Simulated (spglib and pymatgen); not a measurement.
## KSc(MoO$_{4}$)$_{2}$: one structure

```cif
data_KMo2O8Sc
_chemical_formula_sum 'K1 Sc1 Mo2 O8'
_space_group_name_H-M_alt 'P-3m1'
_space_group_IT_number 164
_space_group_name_Hall '-P 3 2"'
_cell_length_a 5.88499
_cell_length_b 5.88499
_cell_length_c 7.40487
_cell_angle_alpha 90.000
_cell_angle_beta 90.000
_cell_angle_gamma 120.000
loop_
_atom_site_label
_atom_site_type_symbol
_atom_site_symmetry_multiplicity
_atom_site_Wyckoff_symbol
_atom_site_fract_x
_atom_site_fract_y
_atom_site_fract_z
_atom_site_occupancy
K1 K 1 b 0.00000 0.00000 0.50000 1
Sc1 Sc 1 a 0.00000 0.00000 0.00000 1
Mo1 Mo 2 d 0.33333 0.66667 0.24818 1
O1 O 6 i 0.16450 0.32900 0.17192 1
O2 O 2 d 0.33333 0.66667 0.48437 1
```

**Question.** With the formal charges K +1, Sc +3, Mo +6, O -2, give the electrostatic site potentials and the Ewald energy per formula unit.

**Answer.** Ewald energy -618.37 eV per KSc(MoO4)2 (-59664 kJ/mol). Potentials: K (1b) -11.36 V, Sc (1a) -35.84 V, Mo (2d) -57.62 V, O (6i) 26.99 V, O (2d) 25.62 V (zero of potential: the cell average). This is the point-charge term alone, without repulsion, polarisation or covalency.

The structure is the DFT-relaxed one (GGA, GGA+U or r2SCAN) of Materials Project entry mp-18837. Analysis: spglib and pymatgen, 0.01 Å.
